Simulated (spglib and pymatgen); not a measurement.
**PrTmS₃ in P2₁/m**

Space group P2₁/m (No. 11); a = 11.019 Å, b = 3.957 Å, c = 21.483 Å, α = γ = 90.00°, β = 101.42°

```json
[
 {"atom": "Pr", "site": "2e", "symmetry": "m", "x": "0.3028", "y": "0.2500", "z": "0.2344"},
 {"atom": "Pr", "site": "2e", "symmetry": "m", "x": "0.9090", "y": "0.2500", "z": "0.1360"},
 {"atom": "Pr", "site": "2e", "symmetry": "m", "x": "0.6913", "y": "0.2500", "z": "0.2667"},
 {"atom": "Pr", "site": "2e", "symmetry": "m", "x": "0.2014", "y": "0.7500", "z": "0.5365"},
 {"atom": "Tm", "site": "2e", "symmetry": "m", "x": "0.5531", "y": "0.2500", "z": "0.5833"},
 {"atom": "Tm", "site": "2e", "symmetry": "m", "x": "0.0294", "y": "0.7500", "z": "0.3509"},
 {"atom": "Tm", "site": "2e", "symmetry": "m", "x": "0.1806", "y": "0.7500", "z": "0.0462"},
 {"atom": "Tm", "site": "2e", "symmetry": "m", "x": "0.5219", "y": "0.7500", "z": "0.0872"},
 {"atom": "S", "site": "2e", "symmetry": "m", "x": "0.0859", "y": "0.2500", "z": "0.9641"},
 {"atom": "S", "site": "2e", "symmetry": "m", "x": "0.2041", "y": "0.2500", "z": "0.6349"},
 {"atom": "S", "site": "2e", "symmetry": "m", "x": "0.2539", "y": "0.7500", "z": "0.3249"},
 {"atom": "S", "site": "2e", "symmetry": "m", "x": "0.6350", "y": "0.2500", "z": "0.0357"},
 {"atom": "S", "site": "2e", "symmetry": "m", "x": "0.4936", "y": "0.7500", "z": "0.2196"},
 {"atom": "S", "site": "2e", "symmetry": "m", "x": "0.2533", "y": "0.2500", "z": "0.8272"},
 {"atom": "S", "site": "2e", "symmetry": "m", "x": "0.1255", "y": "0.7500", "z": "0.1627"},
 {"atom": "S", "site": "2e", "symmetry": "m", "x": "0.3575", "y": "0.2500", "z": "0.4861"},
 {"atom": "S", "site": "2e", "symmetry": "m", "x": "0.0580", "y": "0.2500", "z": "0.4439"},
 {"atom": "S", "site": "2e", "symmetry": "m", "x": "0.9636", "y": "0.2500", "z": "0.2710"},
 {"atom": "S", "site": "2e", "symmetry": "m", "x": "0.5453", "y": "0.2500", "z": "0.3658"},
 {"atom": "S", "site": "2e", "symmetry": "m", "x": "0.3420", "y": "0.2500", "z": "0.0984"}
]
```

Task: How many optical modes are there at Γ, of which symmetry, and which show in IR and Raman spectra?

Result: Point group 2/m, 40 atoms in the primitive cell, 120 modes. Γ = 40Ag + 20Bg + 20Au + 40Bu. Acoustic: Au + 2Bu. IR active: 19Au + 38Bu. Raman active: 40Ag + 20Bg. Silent: none. (Labels as in phonopy's character tables, standard setting.)

Coordinates from mp-1201800 of the Materials Project (computed, not measured). By spglib and pymatgen, symprec 0.01 Å.
